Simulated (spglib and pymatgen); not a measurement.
# Ag5TePO4 in P4/nmm

Space group P4/nmm, origin choice 1 (No. 129); a = b = 7.145 Å, c = 7.400 Å, α = β = γ = 90.00°

```csv
atom,site,symmetry,x,y,z
Ag,8j,..m,0.2276,0.2724,0.2003
Ag,2c,4mm,0.0000,0.5000,0.4618
Te,2c,4mm,0.0000,0.5000,0.0054
P,2b,-4m2,0.5000,0.5000,0.5000
O,8i,.m.,0.1804,0.0000,0.3805
```

Task: What layers does a cut along (100) meet, and what is the surface unit cell?

Result: Surface mesh 7.145 Å × 7.400 Å, angle 90.0°, area 52.87 Å². The stacking repeats (up to a lateral shift) every 7.145 Å. Layers (atoms within 0.1 Å grouped), per mesh:

```tsv
layer	height (Å)	atoms	gap to next (Å)
1	0.00	Ag O2 P Te	1.29
2	1.29	O	0.34
3	1.63	Ag2	0.32
4	1.95	Ag2	0.34
5	2.28	O	1.29
6	3.57	Ag O2 P Te	1.29
7	4.86	O	0.34
8	5.20	Ag2	0.32
9	5.52	Ag2	0.34
10	5.86	O	1.29
```

Structure: Materials Project mp-1191803, relaxed with DFT. (spglib and pymatgen; tolerance 0.01 Å.)
